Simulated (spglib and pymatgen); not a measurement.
Total pair distribution g(r) of the ideal crystal, all pairs weighted alike, broadened by a Gaussian of σ = 0.08 Å:

```
r (Å) | g(r)
      1.7 |  0.00
      1.8 |  0.03
      1.9 | ## 0.25
      2.0 | ####### 0.70
      2.1 | ################# 1.68
      2.2 | ############################## 3.04
      2.3 | ########################## 2.65
      2.4 | ############ 1.24
      2.5 | ###### 0.58
      2.6 | # 0.12
      2.7 |  0.01
      2.8 |  0.00
      2.9 |  0.00
      3.0 |  0.01
      3.1 | # 0.11
      3.2 | ## 0.24
      3.3 | ###### 0.58
      3.4 | ############## 1.47
      3.5 | ##################### 2.18
      3.6 | ####################### 2.32
      3.7 | ################### 1.89
      3.8 | ############# 1.34
      3.9 | ############ 1.24
      4.0 | ############## 1.41
      4.1 | ############## 1.41
      4.2 | ############# 1.36
      4.3 | ####### 0.75
      4.4 | #### 0.43
      4.5 | ##### 0.54
      4.6 | ###### 0.60
      4.7 | #### 0.44
      4.8 | #### 0.42
      4.9 | ####### 0.76
      5.0 | ########## 0.98
      5.1 | ########### 1.14
      5.2 | ############## 1.46
      5.3 | ########## 1.05
      5.4 | ####### 0.72
      5.5 | ######## 0.79
      5.6 | ######### 0.89
      5.7 | ########## 1.05
      5.8 | ########## 1.04
      5.9 | ########## 0.98
      6.0 | ########## 1.00
```

Pick the candidate that matches the pair distribution.
A) Cu2As4S3Cl2, P2₁/m (No. 11), a = 6.2716 Å, b = 7.0731 Å, c = 11.9936 Å, α = γ = 90.00°, β = 102.83°
B) Pr3AsS5Cl2, Cc (No. 9), a = 22.1958 Å, b = 6.9889 Å, c = 7.1140 Å, α = γ = 90.00°, β = 98.82°
C) AlAs3S5Cl4, P2₁/m (No. 11), a = 6.6279 Å, b = 10.1934 Å, c = 11.9537 Å, α = γ = 90.00°, β = 104.24°

C, AlAs3S5Cl4, P2₁/m (No. 11), a = 6.6279 Å, b = 10.1934 Å, c = 11.9537 Å, α = γ = 90.00°, β = 104.24°

Other candidates: Cu2As4S3Cl2, DFT-relaxed, Materials Project mp-560845; Pr3AsS5Cl2, DFT-relaxed, Materials Project mp-1190453.

Structure: Materials Project mp-558360, relaxed with DFT. Worked out with spglib and pymatgen to 0.01 Å.
